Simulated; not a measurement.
# What LiHIF (built on the sites of a database entry of LiHF2) distorts into

Which phase does LiHIF (built on the sites of a database entry of LiHF2) fall into along its unstable mode, and how much energy does it gain?

Method: DFT PBEsol, scalar-relativistic, plane waves, PAW.

The structure was built from a prototype and need not be the compound's stable phase.

## Step 1: Starting point

The structure is trigonal, space group R3m (No. 160). The conventional cell has a = 4.225 Å, b = 4.225 Å, c = 17.375 Å, α = 90.00°, β = 90.00°, γ = 120.00°. Nearest to Li lie 3 I at 2.74 Å and 3 F at 2.79 Å. Nearest to H lie 1 F at 0.98 Å. Nearest to F lie 1 H at 0.98 Å. I has 1 H at 2.22 Å and 3 Li at 2.74 Å nearest. Farther neighbours and most contacts between anions are not listed.

## Step 2: Response at finite wavevector

The cell comes from relaxations at this level that are not shown. Stability and thermal properties need the whole zone. Linear response on a 3×3×3 q mesh gives force constants as far as a supercell of that size would, and the tensors from the zone-centre run are typed in so that the long-range dipole term is interpolated apart.

input.yaml

```yaml
crystal:
  lattice:
    - [2.1125765614, 1.2196984836, 5.7916167841]
    - [-2.1125765614, 1.2196984836, 5.7916167841]
    - [0.0, -2.4393914556, 5.7916179448]
  atoms:
    - { symbol: Li, position: [0.0066020205, 0.0066020205, 0.0066020205] }
    - { symbol: H, position: [0.4740983944, 0.4740983944, 0.4740983944] }
    - { symbol: F, position: [0.4175124216, 0.4175124216, 0.4175124216] }
    - { symbol: I, position: [0.6017871637, 0.6017871637, 0.6017871637] }
kpoints:
  mp_grid: { grid: [6, 6, 6] }
hamiltonian:
  xc: pbesol
scf:
  occupations: { method: fixed }
output:
  eigenvalues: true
phonons:
  method: dfpt
  qmesh: [3, 3, 3]
  temperatures: { t_max: 1000, t_step: 50 }
  qpath:
    path:
      - [[0.0, 0.0, 0.0], [-0.5, -0.5, -0.5], [-0.5, -0.19623404, -0.80376596]]
      - [[-0.19623404, 0.19623404, -0.5], [0.0, 0.0, -0.5], [0.0, 0.0, 0.0], [0.0, 0.34811702, -0.34811702]]
      - [[-0.34811702, 0.0, -0.65188298], [-0.5, 0.0, -0.5], [0.0, 0.0, 0.0]]
    npoints: 10
  non_analytic_term:
    high_frequency_dielectric_tensor: [[2.6987, 0.0, 0.0], [0.0, 2.6987, 0.0], [0.0, 0.0, 2.6583]]
    born_effective_charges:
      - { species: Li, tensor: [[1.1548, 0.0, 0.0], [0.0, 1.1548, 0.0], [0.0, 0.0, 0.9356]] }
      - { species: H, tensor: [[0.1927, 0.0, 0.0], [0.0, 0.1927, 0.0], [0.0, 0.0, 2.0842]] }
      - { species: F, tensor: [[-0.4922, 0.0, 0.0], [0.0, -0.4922, 0.0], [0.0, 0.0, -2.0193]] }
      - { species: I, tensor: [[-0.8553, 0.0, 0.0], [0.0, -0.8553, 0.0], [0.0, 0.0, -1.0005]] }
    source: "zone-centre run at this cell"
```

Started as:

```console
$ dft run input.yaml --threads 4 --pin off --max-ram 7168MiB --backend cpu --events-out ev --progress --plain --runs-dir out
```

Numbers of over 12 decimals in the logs are rounded to 6 here.

Output:

```text
Warning: phonons: the dynamical matrix that this run interpolates holds no multipole term above the dipole-dipole one, and a site of this crystal is no centre of inversion, so its interpolated transverse optical and acoustic branches and sound speeds can stay off near Gamma, and the density of states and the thermodynamics with them. What a run solves at a wave vector of phonons.qpoints, Gamma apart, where the deck admits one, is free of this, and under fd what a larger phonons.supercell samples
Engine: dft, aarch64-unknown-linux-gnu
Pseudopotentials: kind: paw
Pseudopotential: Li, paw, valence charge 3, recommended cutoff 420 eV (normal), Li.paw
Pseudopotential: H, paw, valence charge 1, recommended cutoff 420 eV (normal), H.paw
Pseudopotential: F, paw, valence charge 7, recommended cutoff 420 eV (normal), F.paw
Pseudopotential: I, paw, valence charge 17, recommended cutoff 420 eV (normal), I.paw
Functional definition: PBEsol
  exchange = pbesol_x
  correlation = pbesol_c
Crystal: 4 atoms, lattice volume = 89.540 Å³
Basis set: ecut = 420 eV, 1753 PW (Γ), exchange–correlation on 90×90×90 points (8 copies of the dense FFT grid, shifted against one another)
Bands: 18, of which v1, the nominal top of the filled ones, is band 14 counted from 1 (13 counted from 0)
Symmetry: 6 space group operations
k-points: 32 of 216 (time reversal used)
Non-local potential: Li, projectors of the file, l = 0: 3, l = 1: 2, l = 2: 1
Non-local potential: H, projectors of the file, l = 0: 2, l = 1: 1
Non-local potential: F, projectors of the file, l = 0: 2, l = 1: 2, l = 2: 1
Non-local potential: I, projectors of the file, l = 0: 2, l = 1: 2, l = 2: 2, l = 3: 2
PAW form: soft (Blöchl's): semilocal exchange-correlation on the pseudo side does not see the compensation charge
PAW frozen core: F, regenerated for the run's functional, and the local potential with it (the file was generated under x = pbe(κ = 0.804, μ = 0.219515), c = pbe(β = 0.066725))
PAW frozen core: I, regenerated for the run's functional, and the local potential with it (the file was generated under x = pbe(κ = 0.804, μ = 0.219515), c = pbe(β = 0.066725))
PAW one-centre angular grid: Li, 110 points (default); XC on 64 Gauss nodes
PAW one-centre angular grid: H, 110 points (default); XC on 64 Gauss nodes
PAW one-centre angular grid: F, 110 points (default); XC on 64 Gauss nodes
PAW one-centre angular grid: I, 590 points (default); XC on 64 Gauss nodes
Initial density: superposition of atomic densities (neutral atoms: chi_scale 0, normalization atom), corrected by the library's trained network
Initial wavefunctions: pseudopotential atomic-orbital guess
Functional: x = pbesol(κ = 0.804, μ = 0.123457), c = pbesol(β = 0.046)
SCF iter   1: F=—  HF=-8453.995550 eV  |F-HF|=—  |Δ(HF+E_count)|=         —  Δρ=4.67e-3  dr2=1.33e-2  ethr=1.77e-3  ⟨swp⟩=5.4  Hψ=2760  notcnv=0  defer=59
preconditioner: auto → Resta (q_TF=auto, 2.248 Å⁻¹)  ε∞=2.7  [insulator: Δε(μ)=3.495 eV  Ē_g=11.101 eV  n_scr=22 (ndim 8)  ℏωp=14.7 eV  f_vac=0.231  ε∞_Penn≈2.7]
SCF iter   2: F=—  HF=-8453.990446 eV  |F-HF|=—  |Δ(HF+E_count)|=   5.10e-3  Δρ=1.64e-3  dr2=1.48e-3  ethr=4.74e-5  ⟨swp⟩=2.1  Hψ=1154  notcnv=0  defer=64
SCF iter   3: F=—  HF=-8453.990209 eV  |F-HF|=—  |Δ(HF+E_count)|=   2.38e-4  Δρ=6.93e-4  dr2=3.62e-4  ethr=5.27e-6  ⟨swp⟩=2.0  Hψ=896  notcnv=0  defer=64
SCF iter   4: F=—  HF=-8453.990236 eV  |F-HF|=—  |Δ(HF+E_count)|=   2.77e-5  Δρ=1.37e-4  dr2=2.10e-5  ethr=1.29e-6  ⟨swp⟩=2.0  Hψ=864  notcnv=0  defer=64
SCF iter   5: F=—  HF=-8453.990248 eV  |F-HF|=—  |Δ(HF+E_count)|=   1.14e-5  Δρ=4.26e-5  dr2=2.40e-6  ethr=7.50e-8  ⟨swp⟩=2.1  Hψ=852  notcnv=0  defer=55
SCF iter   6: F=—  HF=-8453.990258 eV  |F-HF|=—  |Δ(HF+E_count)|=   1.00e-5  Δρ=1.10e-5  dr2=1.38e-7  ethr=8.56e-9  ⟨swp⟩=2.1  Hψ=876  notcnv=0  defer=41
SCF iter   7: F=—  HF=-8453.990258 eV  |F-HF|=—  |Δ(HF+E_count)|=   3.38e-7  Δρ=2.60e-6  dr2=1.12e-8  ethr=4.94e-10  ⟨swp⟩=2.1  Hψ=808  notcnv=0  defer=41
SCF iter   8: F=—  HF=-8453.990258 eV  |F-HF|=—  |Δ(HF+E_count)|=   3.93e-8  Δρ=6.96e-7  dr2=6.09e-10  ethr=3.99e-11  ⟨swp⟩=2.2  Hψ=843  notcnv=0  defer=41
SCF iter   9: F=—  HF=-8453.990258 eV  |F-HF|=—  |Δ(HF+E_count)|=   2.43e-9  Δρ=1.66e-7  dr2=3.32e-11  ethr=2.17e-12  ⟨swp⟩=2.6  Hψ=944  notcnv=0  defer=41
SCF iter  10: F=-8453.990258 eV  HF=-8453.990258 eV  |F-HF|=7.28e-12  |Δ(HF+E_count)|=  6.18e-11  Δρ=3.46e-8  dr2=1.91e-12  ethr=1.00e-12  ⟨swp⟩=10.2  Hψ=3699  notcnv=0
SCF 1 converged in 10 iterations: F = -8453.990258 eV  dr2 = 1.91e-12
  greatest PAW one-centre occupation: 0.999 electrons in one spin orbital (limit 2), on the Li atom at site 0 (counted from 0), in its partial waves of l = 0
NSCF: frozen V_eff on 32 k-points
NSCF: frozen V_eff on 68 k-points
DFPT response loops at q = (0, 0, 0) (fractional): preconditioner auto → none (the input reference at scf.mixing.eps_inf says where Resta's filter doesn't serve); β = 0.50; Broyden in place of MSR1
NSCF: frozen V_eff on 252 k-points
DFPT response loops at q = (0, 0, 0.333333) (fractional): mixed as the last ones told, above
NSCF: frozen V_eff on 432 k-points
DFPT response loops at q = (0, 0.333333, 0.333333) (fractional): mixed as the last ones told, above
NSCF: frozen V_eff on 432 k-points
DFPT response loops at q = (0, 0.333333, -0.333333) (fractional): mixed as the last ones told, above
NSCF: frozen V_eff on 252 k-points
DFPT response loops at q = (0.333333, 0.333333, 0.333333) (fractional): mixed as the last ones told, above
NSCF: frozen V_eff on 252 k-points
DFPT response loops at q = (0.333333, 0.333333, -0.333333) (fractional): mixed as the last ones told, above
SCF converged after 10 iterations
Free energy (F): -8453.990258 eV
Harris-Foulkes:  -8453.990258 eV  (|F-HF|=7.28e-12)
Internal energy: -8453.990258 eV  (E = F + TS)
E sigma→0 (E₀):  -8453.990258 eV
Fermi energy:    1.381974 eV
--- Per-component energies (eV) ---
  E_band       = -594.770420
  E_kinetic    = 429.072725
  E_local      = -3247.764152  (includes V_loc(G=0)·N_el)
  E_nonlocal   = -45.870285
  E_hartree    = 1510.213347
  E_xc         = -224.106964
  E_vxc        = -253.555737  (∫ρ·V_xc dr)
  E_paw        = -4951.412704  (= ΣΔE_a)
  E_vpaw       = -497.080681  (= ΣTr[D̂ρ^β])
  E_aug_tail   = 0.001016  (compensation charges beyond the density's cutoff)
  E_ewald      = -1924.577826
  E_core_change = 0.454585  (= ΣΔE_core)
  E_smearing   = -0.000000  (= −TS)
  E_closure    = -0.000000  (closes the sum)
  Σ components = -8453.990258   (vs F -8453.990258, Δ=0.00e0)
--- Band table (eV; the first three rows and the last of 32) ---
  k-point 0: bands = [... 10 lower, -2.8761, 0.0255, 1.3648, 1.3648, 4.8536, 7.1230, 8.9844, 8.9844]
  k-point 1: bands = [... 10 lower, -2.8892, 0.0560, 0.6399, 1.1886, 5.2654, 7.7785, 8.9646, 9.4494]
  k-point 2: bands = [... 10 lower, -2.9153, -0.4569, 0.1654, 0.8775, 6.0907, 7.7032, 8.2261, 9.4304]
  k-point 31: bands = [... 10 lower, -2.8814, -0.6761, 1.3820, 1.3820, 6.4677, 7.2896, 8.4436, 8.9002]
--- Phonons (Γ-DFPT): 8 representative perturbations + reference (Σ response iterations 29) ---
  ASR residual: 1.070e-5 → 0.000e0 eV/Å²; symmetrization residual: 3.587e-5 eV/Å²
  ASR residual per site (eV/Å²): 4.10e-6 2.19e-6 1.07e-5 9.86e-6
  Γ frequencies (cm⁻¹): -58.05 -58.05 0.00 0.00 0.00 209.82 231.57 231.57 253.00 657.91 657.91 2980.25
--- Phonons (arbitrary-q DFPT): 6 irreducible q on the 3×3×3 mesh ---
  q = [0.0000, 0.0000, 0.0000] (star 1, of the zone-centre solve; hermiticity 1.01e-6, symmetrization 5.07e-7): -58.05 -58.05 -0.00 -0.00 0.00 209.82 231.57 231.57 253.00 657.91 657.91 2980.25
  q = [0.0000, 0.0000, 0.3333] (star 6, 12 solved perturbations on 126 of 216 k-point pairs; hermiticity 5.58e-8, symmetrization 3.27e-14): -71.19 -69.37 38.26 48.42 69.69 198.13 231.77 232.57 308.59 662.35 687.67 2982.25
  q = [0.0000, 0.3333, 0.3333] (star 6, 8 solved perturbations in 1368 linear systems a pass and spin channel, the states on 216 of 216 k-point pairs; hermiticity 2.32e-5, symmetrization 1.16e-5): -70.35 -66.75 42.91 50.77 70.59 198.20 230.95 233.18 279.94 665.23 687.33 3004.08
  q = [0.0000, 0.3333, -0.3333] (star 6, 8 solved perturbations in 1320 linear systems a pass and spin channel, the states on 216 of 216 k-point pairs; hermiticity 2.47e-5, symmetrization 1.24e-5): -75.73 -72.46 54.71 62.63 69.92 191.27 224.74 249.94 272.36 681.94 683.15 2988.20
  q = [0.3333, 0.3333, 0.3333] (star 2, 8 solved perturbations in 728 linear systems a pass and spin channel, the states on 126 of 216 k-point pairs; hermiticity 2.88e-5, symmetrization 1.44e-5): -54.20 -54.20 8.21 8.21 60.09 220.79 231.78 231.78 293.92 660.77 660.77 3132.16
  q = [0.3333, 0.3333, -0.3333] (star 6, 12 solved perturbations on 126 of 216 k-point pairs; hermiticity 9.00e-8, symmetrization 2.38e-14): -69.84 -64.53 50.64 58.58 67.15 195.93 232.77 233.00 279.17 665.22 689.89 3024.42
  sum rule: each row above includes the acoustic sum rule's correction from the zone centre's row sums; it moved no ω² by more than (0.77 cm⁻¹)²
  mesh force constants: q→R imaginary residual 0.00e0; ASR residual 1.070e-5 → 0.000e0 eV/Å²; symmetrization residual 1.421e-14 eV/Å²
  interpolated dispersion: 74 rows × 12 modes
  density of states and harmonic sums: on the 18×18×18 q-mesh, interpolated from the force constants of a 3×3×3 supercell (with the dipole–dipole term of supplied tensors)
  largest difference from the sums on the solved wave vectors: F 2.65e-2 eV, S 3.61e-5 and C_V 9.93e-6 eV/K
  zero-point energy: 0.339229 eV/cell   skipped modes (ω ≤ 0): 1163, of them read as no rigid motion or as one in doubt: 1160 (2.000e0 modes/cell left out, lowest -80.11 cm⁻¹)   left out of the sums: 1.67e-1 of the cell's modes: C_V's classical limit lies that fraction below 3 k_B per atom; for a crystal, a wire or a layer, F and S can be off by more, and a phonons.interpolated_qmesh denser along its periods is the remedy for the sampling
```

Wall time 7.9 min (4 threads of Arm Neoverse V1, shared host); peak memory 1.2 GiB.

This step gave:

| Property | Result |
| --- | --- |
| gap on the k-mesh | 3.472 eV |
| volume per atom | 22.38 Å³ |
| sum-rule residual before enforcement | 1.07e-5 eV/Å² |
| lowest frequency on the path | -80.12 cm⁻¹ |
| point group | 3m |
| highest frequency on the path or at a solved wavevector | 3133 cm⁻¹ |
| highest optical mode at the zone centre (no LO-TO term) | 2980 cm⁻¹ |
| lowest optical zone-centre mode | -58.05 cm⁻¹ |
| lowest mode on the q mesh (acoustic modes at Γ apart) | -75.73 cm⁻¹ |

Frequencies (cm⁻¹) solved at each irreducible wavevector; negative means imaginary. Frequencies by wavevector, by row:

```csv
q in reciprocal lattice units,star,mode 1,mode 2,mode 3,mode 4,mode 10,mode 11,mode 12
0 0 0,1,-58,-58,0,0,657.9,657.9,2980
0 0 0.3333,6,-71.2,-69.4,38.3,48.4,662.4,687.7,2982
0 0.3333 0.3333,6,-70.3,-66.8,42.9,50.8,665.2,687.3,3004
0 0.3333 -0.3333,6,-75.7,-72.5,54.7,62.6,681.9,683.1,2988
0.3333 0.3333 0.3333,2,-54.2,-54.2,8.2,8.2,660.8,660.8,3132
0.3333 0.3333 -0.3333,6,-69.8,-64.5,50.6,58.6,665.2,689.9,3024
```

Interpolated from a 3×3×3 q mesh, with the LO-TO term (at Γ the limit along the path; where Γ stands inside the path, tables give the limit on arrival). Phonon branches along the path, in cm⁻¹:

```csv
point,branch 1,branch 2,branch 3,branch 4,branch 9,branch 10,branch 11,branch 12
Γ,-58,-58,0,0,288,658,658,3133
halfway,-56,-56,8,8,292,660,660,3132
T,-52,-52,7,7,295,662,662,3132
halfway,-68,-52,40,58,264,666,682,3047
H2,-77,-71,54,64,268,680,686,2993
jump to H0,-77,-71,54,64,268,680,686,2993
halfway,-79,-69,42,67,293,672,690,2982
L,-80,-73,48,54,311,664,695,2981
halfway,-69,-58,28,41,306,661,680,2984
Γ,-58,-32,0,0,301,658,666,2987
halfway,-73,-57,27,40,301,664,682,2978
S0,-76,-72,56,62,269,681,684,2990
jump to S2,-76,-72,56,62,269,681,684,2990
halfway,-79,-70,51,60,268,672,693,3001
F,-80,-73,52,58,271,667,696,3007
halfway,-68,-56,34,43,287,663,679,3003
Γ,-58,-36,0,0,299,658,665,3004
```

Symmetry leaves 6 wavevectors to solve. The lowest mode among them, the acoustic zeros apart, lies at q = (0, 0.333, -0.333) and is imaginary, 75.7i cm⁻¹, so the energy falls along it. Between them the interpolated path dips to 80i cm⁻¹.

## Step 3: The mode frozen in, largest atomic shift 0 Å

The mode followed lies at q = (0, 0.333, -0.333) with frequency 75.7i cm⁻¹, the softest among the wavevectors solved. At small amplitude the distorted cell has space group no. 8 by a symmetry search on the positions. The undistorted cell that holds it gives the zero of energy on the same k mesh.

System of this step: LiHIF (built on the sites of a database entry of LiHF2). It takes space group R3m (No. 160, trigonal). Conventional cell: a = 4.225 Å, b = 4.225 Å, c = 17.375 Å, α = 90.00°, β = 90.00°, γ = 120.00°. Nearest to Li lie 3 I at 2.74 Å and 3 F at 2.79 Å. Nearest to H lie 1 F at 0.98 Å. Nearest to F lie 1 H at 0.98 Å. I has 1 H at 2.22 Å and 3 Li at 2.74 Å nearest. Farther neighbours and most contacts between anions are not listed.

input.yaml

```yaml
crystal:
  lattice:
    - [-2.1125765614, -1.2196984836, -5.7916167841]
    - [0.0, -7.3181798786, 2.3215e-06]
    - [-6.3377296843, -3.6590899393, 1.1607e-06]
  atoms:
    - { symbol: Li, position: [0.9801939385, 0.6666666667, 0.6732686872] }
    - { symbol: Li, position: [0.9801939385, 0.3333333333, 0.3399353538] }
    - { symbol: Li, position: [0.9801939385, 1.0, 0.0066020205] }
    - { symbol: H, position: [0.5777048169, 0.6666666667, 0.140765061] }
    - { symbol: H, position: [0.5777048169, 0.3333333333, 0.8074317277] }
    - { symbol: H, position: [0.5777048169, 0.0, 0.4740983944] }
    - { symbol: F, position: [0.7474627352, 0.6666666667, 0.0841790883] }
    - { symbol: F, position: [0.7474627352, 0.3333333333, 0.7508457549] }
    - { symbol: F, position: [0.7474627352, 1.0, 0.4175124216] }
    - { symbol: I, position: [0.194638509, 0.6666666667, 0.2684538303] }
    - { symbol: I, position: [0.194638509, 0.3333333333, 0.935120497] }
    - { symbol: I, position: [0.194638509, 1.0, 0.6017871637] }
kpoints:
  mp_grid: { grid: [4, 4, 4] }
hamiltonian:
  xc: pbesol
scf:
  occupations: { method: gaussian, width: 0.02 }
output:
  forces: true
  stress: true
  eigenvalues: true
```

Output:

```text
[...]
Crystal: 12 atoms, lattice volume = 268.619 Å³
Basis set: ecut = 420 eV, 5263 PW (Γ), exchange–correlation on 90×100×100 points (8 copies of the dense FFT grid, shifted against one another)
Bands: 54, of which v1, the nominal top of the filled ones, is band 42 counted from 1 (41 counted from 0)
Symmetry: 6 space group operations
[...]
k-point 0: bands = [... 38 lower, 0.1918, 0.1918, 1.3646, 1.3646, 4.8536, 7.1229, 7.2528, 7.2528, ... 5 higher]
  k-point 1: bands = [... 38 lower, 0.2552, 0.3241, 0.8013, 1.2160, 5.2369, 6.8546, 6.9373, 7.7065, ... 5 higher]
  k-point 2: bands = [... 38 lower, 0.2199, 0.7376, 0.7920, 0.7920, 6.1042, 6.1042, 6.4894, 7.5205, ... 5 higher]
  k-point 23: bands = [... 38 lower, 0.2199, 0.7376, 0.8125, 0.8125, 6.4894, 6.8955, 6.8955, 7.5205, ... 5 higher]
[key lines of the parts left out:]
SCF converged after 7 iterations
Free energy (F): -25361.971353 eV
Fermi energy:    3.117730 eV
P = ⅓ Tr σ = 0.0002 GPa (0.002 kbar)
```

The job ended after 7.3 s (4 threads; peak memory 0.71 GiB).

This step gave:

| Quantity | Value |
| --- | --- |
| pressure | 2.36e-4 GPa |
| energy from the undistorted cell | 0 meV/atom |

At this level the gap is 3.47 eV on the k-mesh of the self-consistent run, which can miss the band edges.

## Step 4: The mode frozen in, largest atomic shift 0.6 Å

The atoms are moved along the unstable eigenvector, the largest shift by 0.6 Å, with the cell fixed.

input.yaml

```yaml
crystal:
  lattice:
    - [-2.1125765614, -1.2196984836, -5.7916167841]
    - [0.0, -7.3181798786, 2.3215e-06]
    - [-6.3377296843, -3.6590899393, 1.1607e-06]
  atoms:
    - { symbol: Li, position: [0.9856096797, 0.6982481398, 0.6421008323] }
    - { symbol: Li, position: [0.9693623719, 0.3333339336, 0.3706895292] }
    - { symbol: Li, position: [0.9856099603, 0.9684190723, 0.0070145694] }
    - { symbol: H, position: [0.5862650402, 0.7088738572, 0.1474437258] }
    - { symbol: H, position: [0.5605842375, 0.3333341355, 0.7518663749] }
    - { symbol: H, position: [0.5862645521, -0.0422079927, 0.5229830666] }
    - { symbol: F, position: [0.756241734, 0.7221398524, 0.0939165934] }
    - { symbol: F, position: [0.7299046013, 0.3333343876, 0.6758964497] }
    - { symbol: F, position: [0.7562421889, 0.9445277724, 0.4827245749] }
    - { symbol: I, position: [0.2071586414, 0.6652789221, 0.2654741972] }
    - { symbol: I, position: [0.1695980498, 0.333333307, 0.9424675781] }
    - { symbol: I, position: [0.2071592901, 1.0013877206, 0.5974196076] }
kpoints:
  mp_grid: { grid: [4, 4, 4] }
hamiltonian:
  xc: pbesol
scf:
  occupations: { method: gaussian, width: 0.02 }
output:
  forces: true
  stress: true
  eigenvalues: true
```

Output:

```text
[...]
k-point 0: bands = [... 38 lower, 0.0981, 0.2716, 1.3630, 1.3685, 4.8725, 7.0814, 7.1064, 7.2766, ... 5 higher]
  k-point 1: bands = [... 38 lower, 0.2699, 0.3284, 0.8167, 1.2228, 5.2559, 6.8063, 6.9323, 7.6889, ... 5 higher]
  k-point 2: bands = [... 38 lower, 0.2557, 0.7199, 0.7700, 0.8735, 6.0140, 6.2174, 6.4679, 7.5099, ... 5 higher]
  k-point 23: bands = [... 38 lower, 0.2272, 0.6991, 0.7986, 0.8833, 6.4218, 6.7852, 7.0883, 7.5111, ... 5 higher]
[key lines of the parts left out:]
SCF converged after 7 iterations
Free energy (F): -25362.179145 eV
Fermi energy:    3.127766 eV
P = ⅓ Tr σ = -0.1977 GPa (-1.977 kbar)
```

It took 8.1 s on 4 threads; peak memory 0.72 GiB; 31 s of CPU time.

Numbers from this step:

| Property | Result |
| --- | --- |
| pressure | -0.1977 GPa |
| gap on the k-mesh | 3.489 eV |
| energy from the undistorted cell | -17.32 meV/atom |

The energy, extrapolated to zero smearing, is -17.32 meV/atom against the undistorted cell.

The run ends at a pressure of -0.20 GPa, with forces up to 0.35 eV/Å.

(Part 1 of 2 ends here.)

[Logs are printed without paths, hosts, clocks, repeated set-up lines and the standing remarks that a program may print on its own settings, such as how far it seeks lower states.]

[Hosts, paths, dates, database ids (printed as entryN), source tags and the programs' standing remarks are cut or masked in the printed files.]
